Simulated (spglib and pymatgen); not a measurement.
Total pair distribution g(r) of the ideal crystal, all pairs weighted alike, broadened by a Gaussian of σ = 0.08 Å:

```csv
r (Å),g(r)
2.4,0.00
2.5,0.02
2.6,0.49
2.7,3.32
2.8,6.01
2.9,3.64
3.0,1.02
3.1,0.74
3.2,1.41
3.3,0.75
3.4,0.30
3.5,1.44
3.6,2.03
3.7,0.60
3.8,0.04
3.9,0.00
4.0,0.00
4.1,0.00
4.2,0.05
4.3,0.42
4.4,0.85
4.5,0.65
4.6,0.54
4.7,1.53
4.8,3.75
4.9,2.58
5.0,0.47
5.1,0.08
5.2,0.52
5.3,1.17
5.4,1.14
5.5,1.85
5.6,2.19
5.7,0.63
5.8,0.17
5.9,0.41
6.0,0.34
```

**Question.** Pick the candidate that matches the pair distribution.
A) Hf(MnSn)6, P6/mmm (No. 191), a = b = 5.5704 Å, c = 9.1064 Å, α = β = 90.00°, γ = 120.00°
B) HfSnRh, P-62m (No. 189), a = b = 7.2738 Å, c = 3.5973 Å, α = β = 90.00°, γ = 120.00°
C) HfSnIr, P-62m (No. 189), a = b = 7.2971 Å, c = 3.6968 Å, α = β = 90.00°, γ = 120.00°
D) Sm(MnSn)6, P6/mmm (No. 191), a = b = 5.7193 Å, c = 9.1855 Å, α = β = 90.00°, γ = 120.00°

**Answer.** A, Hf(MnSn)6, P6/mmm (No. 191), a = b = 5.5704 Å, c = 9.1064 Å, α = β = 90.00°, γ = 120.00°

Other candidates: HfSnIr, DFT-relaxed, Materials Project mp-1079038; Sm(MnSn)6, DFT-relaxed, Materials Project mp-1104709; HfSnRh, DFT-relaxed, Materials Project mp-1080518.

Coordinates from mp-753669 of the Materials Project (computed, not measured). Worked out with spglib and pymatgen to 0.01 Å.
